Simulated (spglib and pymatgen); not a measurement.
This cell was written in a non-standard basis with a shifted origin.

```
Rb2Cd5As4
1.0
   -3.43148   -17.31400     3.36634
  -12.86730    -3.44003    -6.35210
    6.87730    -9.84318     4.02262
As Cd Rb
8 10 4
Direct
  0.67393   0.97497   0.65572
  0.86985   0.92925   0.78112
  0.26657   0.03253   0.93604
  0.56945   0.92925   0.08152
  0.67393   0.97497   0.34408
  0.16209   0.98681   0.36184
  0.16209   0.98681   0.67348
  0.96617   0.03253   0.23644
  0.92981   0.71909   0.76264
  0.22342   0.78143   0.35364
  0.32450   0.18035   0.95202
  0.65413   0.49477   0.27960
  0.90621   0.24269   0.54804
  0.90621   0.24269   0.25492
  0.92981   0.71909   0.46952
  0.51152   0.78143   0.06554
  0.61260   0.18035   0.66392
  0.18189   0.46701   0.73796
  0.91801   0.48089   0.21744
  0.41801   0.48089   0.71744
  0.91801   0.48089   0.80012
  0.41801   0.48089   0.30012
```

### Question
Determine the space group and list the independent atoms.

### Answer
Orthorhombic, point group mmm, Pearson symbol oS44; the primitive cell holds 22 atoms. Sites, in one of the equivalent choices of origin:

Space group Cmcm (No. 63); a = 12.6636 Å, b = 7.7830 Å, c = 12.7481 Å, α = 90.00°, β = 90.00°, γ = 90.00°

```tsv
atom	site	symmetry	x	y	z
Rb	8e	2..	0.2087	0.0000	0.0000
Cd	8g	..m	0.1466	0.3809	0.2500
Cd	8f	m..	0.0000	0.6503	0.1059
Cd	4c	m2m	0.0000	0.0069	0.2500
As	8g	..m	0.3442	0.2530	0.2500
As	8f	m..	0.0000	0.2758	0.0998
```

Coordinates from mp-1191656 of the Materials Project (computed, not measured). Worked out with spglib and pymatgen to 0.01 Å.
